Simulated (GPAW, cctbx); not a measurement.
# Bonding in HfBRh3 as X-rays see it

Aim: compute the bonding part of the density of HfBRh3, find which reflections carry it, and see how it biases an ordinary refinement.

The structure was built from the perovskite structure type, with a starting volume within about 10 % of a database entry's, and then relaxed; it need not be the stable form. All numbers below are calculated.

## 1. Find the equilibrium geometry

The density hangs on the geometry, so cell and atoms are relaxed first, with the symmetry held. The cutoff is set higher than for the density because stress converges slowly with plane waves.

Settings: GPAW 26.7.0, PBE, 670 eV, 5×5×5 k-points, Fermi–Dirac width 0.1 eV, BFGS to 0.03 eV/Å.

```text
cell
1.0
     3.992474350    0.000000000    0.000000000
     0.000000000    3.992474350    0.000000000
     0.000000000    0.000000000    3.992474350
Hf B Rh
1 1 3
Direct
0.000000000 0.000000000 0.000000000
0.500000000 0.500000000 0.500000000
0.000000000 0.500000000 0.500000000
0.500000000 0.000000000 0.500000000
0.500000000 0.500000000 0.000000000
```

```console
$ OMP_NUM_THREADS=1 mpirun -n 4 gpaw python run.py > gpaw.log
```

```text
BFGS:    0      -39.364312        2.283142
BFGS:    1      -39.564554        1.804017
BFGS:    2      -39.924901        0.191375
BFGS:    3      -39.929712        0.019080
cell  4.1306 4.1306 4.1306  90.00 90.00 90.00
volume 70.473 A^3, largest force 0.000 eV/A, largest stress 0.22 GPa
```

After 3 steps the volume has changed by +10.7 % and the energy by -0.565 eV; the largest stress left is 0.22 GPa. It took 28 s on 4 cores of Arm Neoverse V2 (shared host), peak memory 0.82 GiB.

Relaxed structure: Pm-3m (no. 221), a = 4.1306 Å, b = 4.1306 Å, c = 4.1306 Å, α = 90.00°, β = 90.00°, γ = 90.00°.

```
atom  mult.    x    y    z
 Hf1      1    0    0    0
 Rh1      3    0  1/2  1/2
  B1      1  1/2  1/2  1/2
```

## 2. Density and charge transfer

X-rays see the whole electron density, so the PAW density is rebuilt with its core regions. Subtracting spherical free atoms from the same code cancels the cores and leaves the deformation density Δρ, the part due to bonding.

Settings: PBE, 550 eV, 6×6×6 k-points, Fermi–Dirac width 0.1 eV; primitive cell of 5 atoms.

```console
$ OMP_NUM_THREADS=1 mpirun -n 4 gpaw python run.py > gpaw.log
```

```text
|iter:   1|       0s |  -43.126509 | +0.32 |       |
|iter:   2|       1s |  -42.257919 | -1.59 | -1.07 |
|iter:   3|       1s |  -39.961191 | -0.84 | -1.13 |
...
|iter:  11|       7s |  -39.914151c| -6.72 | -4.73c|
|iter:  12|       7s |  -39.914151c| -7.39 | -5.65c|
|iter:  13|       8s |  -39.914151c| -7.72c| -6.13c|
```

```text
grid (48, 48, 48)  electrons 212.000  moved by bonding 1.162 e
deformation density beyond 0.5 A of the nuclei: max 0.076, min -0.193 e/A^3
atom        x       y       z   Voronoi charge  moment
Hf1    0.0000  0.0000  0.0000      0.336       0.00
Rh2    0.0000  0.5000  0.5000      0.026       0.00
Rh3    0.5000  0.0000  0.5000      0.026       0.00
Rh4    0.5000  0.5000  0.0000      0.026       0.00
B 5    0.5000  0.5000  0.5000     -0.413       0.00
mean inner potential of superposed free atoms 29.262 V
total magnetic moment 0.000 muB
```

Deformation density in a plane through the shortest contact of the Rh atom at the origin, in 0.01 e/Å³ (clipped at ±99); x from -1.6 to 3.7 Å, y from 2.4 down to -2.4 Å:

```text
  1  -1  -6  -4  -1  -1  -3  -6  -2   1   2   2   1  -2  -6  -2
  3   2  -1  -5  -6  -6  -5  -2   1   3   3   3   3   1  -2  -5
  3   3   2   1   0   0   0   2   3   3   3   3   3   3   1   0
  4   3   3   3   3   3   3   3   3   4   4   4   4   3   3   3
  5   4   1  -3   0   1  -3   1   4   5   5   5   5   4   0  -3
  4   6  -1 -14   .   . -16  -3   6   4   .   .   5   5  -4 -16
  7   8  -1 -17   .   . -16  -2   8   6   .   .   6   7  -4 -14
  4   6  -1 -14   .   . -16  -3   6   4   .   .   5   5  -4 -16
  5   4   1  -3   0   1  -3   1   4   5   5   5   5   4   0  -3
  4   3   3   3   3   3   3   3   3   4   4   4   4   3   3   3
  3   3   2   1   0   0   0   2   3   3   3   3   3   3   1   0
  3   2  -1  -5  -6  -6  -5  -2   1   3   3   3   3   1  -2  -5
  1  -1  -6  -4  -1  -1  -3  -6  -2   1   2   2   1  -2  -6  -2
```

Atoms in or within 0.15 Å of the plane: Rh (0.0, 0.0), B (2.1, 0.0) Å. Dots mark points within about 0.45 Å of a nucleus; large values next to them are atomic features.

B gains most (-0.41 e) and Hf loses most (+0.34 e), which isn't the order of electronegativity: valence and coordination count too, and Voronoi cells cut space at the midplane whatever the atoms' sizes. Such charges fall far short of formal ones, since overlapping free atoms already put density on their neighbours. Along the shortest contact from the Rh atom at the map's origin, Rh–B at 2.07 Å, Δρ is +0.04 e/Å³ at the midpoint and highest, +0.08, 1.25 Å from Rh (points within 0.5 Å of a nucleus left out): little piles up between the atoms. At the midpoints of other shortest contacts it is +0.02 (Hf–Rh, 2.92 Å) and +0.04 (Rh–Rh, 2.92 Å) e/Å³. Point values carry grid noise of about 0.01 e/Å³. The run needed 13 iterations, 15 s.

## 3. From the density to structure factors

The Fourier components of Δρ, added to those of the free atoms, give the static X-ray structure factors; the Mott–Bethe relation turns them into the Fourier components V of the potential that fast electrons feel.

```text
static structure factors of the conventional cell: F in electrons, V (Mott-Bethe) in volts
   h  k  l      d  |F| table  |F| free   |F| DFT   change   |V| free  |V| DFT  change %
   0  1  0  4.1306    21.900    21.928    21.657   -0.271     0.080    0.380    375.6
   0  1  1  2.9208    28.088    28.114    28.177    0.062     2.156    2.121     -1.6
   1  1  1  2.3848   164.178   163.915   163.215   -0.700    14.087   14.346      1.8
   0  2  0  2.0653   161.413   161.173   160.723   -0.450    14.100   14.225      0.9
   0  2  1  1.8473    21.770    21.653    21.712    0.059     0.077    0.064    -16.9
   1  2  1  1.6863    25.467    25.353    25.570    0.217     1.229    1.189     -3.3
   0  2  2  1.4604   139.234   139.181   139.144   -0.037    10.100   10.106      0.1
   1  2  2  1.3769    20.385    20.269    20.343    0.073     0.213    0.204     -4.2
   0  3  0  1.3769    20.385    20.269    20.493    0.224     0.213    0.186    -12.9
   0  3  1  1.3062    23.433    23.323    23.267   -0.056     0.963    0.969      0.6
   1  3  1  1.2454   124.856   124.912   125.006    0.094     7.776    7.767     -0.1
   2  2  2  1.1924   125.187   125.263   125.329    0.066     8.021    8.015     -0.1
   0  3  2  1.1456    18.884    18.775    18.830    0.055     0.275    0.271     -1.7
   1  3  2  1.1039    21.712    21.595    21.531   -0.064     0.825    0.830      0.6
```

The largest X-ray change is -0.70 e on 111, 0.4 % of |F|. For electrons V goes as (Z − F)/g², so a change of F counts against Z − F, which is small at low angle and wherever the atoms' terms cancel: |V| of 030 moves by -12.9 % (0.21 to 0.19 V) against +1.1 % in |F|. The tabulated Hartree–Fock atoms differ from the free DFT atoms by up to 0.26 e, so the choice of reference atom matters too.

## 4. Which functional?

The same geometry is run with other functionals, to see whether the bonding signal is larger than the spread between approximations. Free atoms are LDA for LDA and PBE otherwise; meta-GGAs and hybrids keep PBE cores. Any other changed setting is in the row's label.

| run | ΔF 111 (e) | ΔF 020 (e) | ΔF 010 (e) | q(B) (e) | moved (e) | time |
| --- | --- | --- | --- | --- | --- | --- |
| PBE | -0.700 | -0.450 | -0.271 | -0.413 | 1.162 | 15 s |
| LDA | -0.693 | -0.443 | -0.275 | -0.409 | 1.134 | 14 s |
| r2SCAN | -0.656 | -0.426 | -0.292 | -0.401 | 1.162 | 33 s |

At the base's settings ΔF(111) spans -0.700 to -0.656 e, a spread of 6 % of the PBE value; over the three listed reflections the spread is at most 8 %, so sign and size hold across the functionals. Times are from shared hosts.

## 5. What a spherical-atom refinement makes of it

Routine crystallography fits spherical atoms. To see the bias, intensities are simulated from tabulated atoms plus the DFT change ΔF, so that bonding alone can misfit (3238 reflections of the full sphere, merged to the counts below, to 0.45 Å, 1.5 % proportional noise plus counting noise, assumed isotropic U as listed, Δρ smeared by the mean U) and refined with cctbx over different ranges.

```
                    range  data      R1  GooF  U Hf1 (true 0.0054)  U Rh1 (true 0.0065)  U B1 (true 0.0123)  largest shift (Å)  Δρ max, min (e/Å³)
                 all data   114  0.0030  1.05               0.0054               0.0065              0.0124             0.0000         0.30, -0.33
 low resolution, d > 0.84    24  0.0031  1.36               0.0053               0.0065              0.0119             0.0000         0.14, -0.19
     high order, d < 0.75    81  0.0028  0.97               0.0054               0.0065              0.0123             0.0000         0.24, -0.23
occupancies free, d > 0.7    38  0.0029  1.24               0.0054               0.0064              0.0143             0.0000         0.12, -0.21
```

With all data GooF is 1.05, diluted by the many high-angle data; the misfit shows at low resolution; the top residual peak, near noise level, lies 1.29 Å from B and 1.69 Å from Rh. No U is off by more than 3 s.u. at low resolution. Symmetry fixes every coordinate, so the shifts are zero by construction. With Hf1 held at 1 and the scale free, the other occupancies refine to Rh1 0.998(0.002) and B1 1.045(0.024), within three s.u. of full.

## 6. Answer

Bonding moves 1.16 e in the primitive cell of HfBRh3 and changes the structure factors of the conventional cell in the table above by at most 0.70 e (111, 0.4 %), and among reflections above 2 % of the strongest by up to 1.2 % (010). The shortest bond, Rh–B, has Δρ = +0.04 e/Å³ at its midpoint. At the base's settings ΔF(111) spans -0.700 to -0.656 e, a spread of 6 % of the PBE value; over the three listed reflections the spread is at most 8 %, so sign and size hold across the functionals. With all data GooF is 1.05, diluted by the many high-angle data. Limits: static density, frozen cores, no spin–orbit coupling.

[Outputs are excerpts: Python notices, other lines and further rows are left out; steps that failed or that the build refused (PBEsol, TPSS) are not shown.]

[Logs are printed without paths, hosts, clocks, repeated set-up lines and the standing remarks that a program may print on its own settings, such as how far it seeks lower states.]
